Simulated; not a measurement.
We look at the energy change on adding O to slab B from O2 (gas). Reaction: cell B + 1/2 O2 (gas) → cell A. The sign is products less reactants.

Cell A: a slab of ZrN (rock salt, Fm-3m) cut along (100), 9 atoms, oblique cell of 3.25 × 4.59 Å (10.6 Å²), symmetry P4mm within 0.02 Å, 9.3 Å thick under 15 Å of vacuum, in-plane vectors held at the crystal's; planes from bottom to top: ZrN × 3 | N | Zr | O, its two faces unlike (dipole correction applied); added, foreign or displaced atoms, above the top plane: O bound to 1 Zr at 1.73 Å; partly filled levels (a metallic host or states in the gap) with PBE; against B it holds O more, on a cell with two atoms a plane; spin state with PBE: run without spin, k-point mesh 13×9×1.
```
Zr4N4O
1.0
    3.24895     0.00000     0.00000
   -3.24895     3.24895     0.00000
    0.00000     0.00000    24.74455
N Zr O
4 4 1
Direct
  0.00000   0.00000   0.41071
  0.00000   0.50000   0.31421
  0.00000   0.00000   0.59494
  0.00000   0.50000   0.50152
  0.00000   0.00000   0.32069
  0.00000   0.50000   0.40964
  0.00000   0.00000   0.51243
  0.00000   0.50000   0.62168
  0.00000   0.50000   0.69140
```

Cell B: a slab of ZrN (rock salt, Fm-3m) cut along (100), 8 atoms, oblique cell of 3.25 × 4.59 Å (10.6 Å²), symmetry P4/nmm within 0.02 Å, 7.0 Å thick under 16 Å of vacuum, in-plane vectors held at the crystal's; planes from bottom to top: ZrN × 4; all atoms within 0.5 Å of the crystal's sites, in a cell too small to show a reconstruction; partly filled levels (a metallic host or states in the gap) with PBE; spin state with PBE: run without spin, k-point mesh 13×9×1.
```
CELL_PARAMETERS angstrom
      3.24895     0.00000     0.00000
     -3.24895     3.24895     0.00000
      0.00000     0.00000    22.89206
ATOMIC_POSITIONS crystal
  N  0.00000 0.00000 0.44816
  N  0.00000 0.50000 0.34781
  N  0.00000 0.00000 0.65219
  N  0.00000 0.50000 0.55184
  Zr 0.00000 0.00000 0.35439
  Zr 0.00000 0.50000 0.45118
  Zr 0.00000 0.00000 0.54882
  Zr 0.00000 0.50000 0.64561
```

Reference: an isolated O2 molecule (triplet) in a box of 11 × 11 × 13 Å.

Plane-wave PAW calculations with the program, its PAW set soft_1, cutoff 420 eV, 500 eV for r2SCAN. The structures are at rest with PBE, within the held lattices; other levels are single points on them. Neutral cells; Fermi-Dirac smearing of at most 0.05 eV in the solids, energies taken to zero width. The lattices are those relaxed with PBE, so at other levels the solids can be strained, which adds to the spread. A dispersion term (D3(BJ), or D4 for r2SCAN) was computed beside these levels and is taken off wherever the name lacks it. Space groups of crystals are read within 0.01 Å. No zero-point or thermal terms. No structure search was made; lower ones may exist. Values are for these cell sizes. Cell A has symmetry P4mm within 0.02 Å and got no random move, so less symmetric positions, which may lie lower, weren't tried.

What is the computed value (PBE)?

-1.89 eV, for cell B + 1/2 O2 (gas) → cell A.

How does the value move with the functional?


| Level | value (eV) | less PBE |
|---|---|---|
| r2SCAN | -2.23 | -0.34 |

The levels shown span 0.34 eV, from r2SCAN (-2.23) to PBE (-1.89).
